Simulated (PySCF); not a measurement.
Gas-phase reaction: (CH₃)₂Si = SiH₂ + 2 CH₂

Method: PySCF energies (xtb for GFN2) plus ideal-gas RRHO corrections (1 bar). † marks an energy on the PBE0/def2-TZVP geometry and frequencies; other levels use their own. CCSD(T) freezes the core. 6-31G* has spherical d functions here. Open shells (unrestricted): CH₂ (multiplicity 3); the rest are closed-shell singlets. GFN2 has no spin-polarisation term. B3LYP is the form with VWN-RPA correlation. No R ln 2 is added for the mirror-image form of (CH₃)₂Si. (CH₃)₂Si: computed as isolated molecules; such fragments, hydroxides, amides, oligomers or adducts are transient or little studied in the gas. CCSD(T) isn't extrapolated to the basis-set limit; its ΔH°(298 K) is 845.8 kJ in def2-SVP and 879.4 kJ in def2-TZVPP. The harmonic model lacks anharmonicity and excited electronic states, which grow with temperature; levels with a mode under 35 cm⁻¹ are left out. Internal rotation in (CH₃)₂Si is treated as a harmonic vibration of one conformer, which makes the entropy rough.

ΔH° and ΔS° at 298 K: B3LYP/def2-TZVP† 873 kJ, 301 J/K; CCSD(T)/def2-SVP† 846 kJ, 301 J/K; GFN2-xTB 1120 kJ, 291 J/K; HF/6-31G* 601 kJ, 297 J/K.

Task: With the heat capacities included, give log10 K (1 bar) at 600, 1200, 1600, 1800, 2500 K from B3LYP/def2-TZVP†, CCSD(T)/def2-SVP†, GFN2-xTB, HF/6-31G*.

Result: 
```
T (K)  B3LYP/def2-TZVP†  CCSD(T)/def2-SVP†  GFN2-xTB  HF/6-31G*
-----  ----------------  -----------------  --------  ---------
600               -60.1              -57.8     -82.1      -36.7
1200              -22.1              -21.0     -33.2      -10.4
1600              -12.8              -11.9     -21.1       -4.0
1800               -9.7               -8.9     -17.1       -1.9
2500               -2.8               -2.2      -8.2        2.8
```
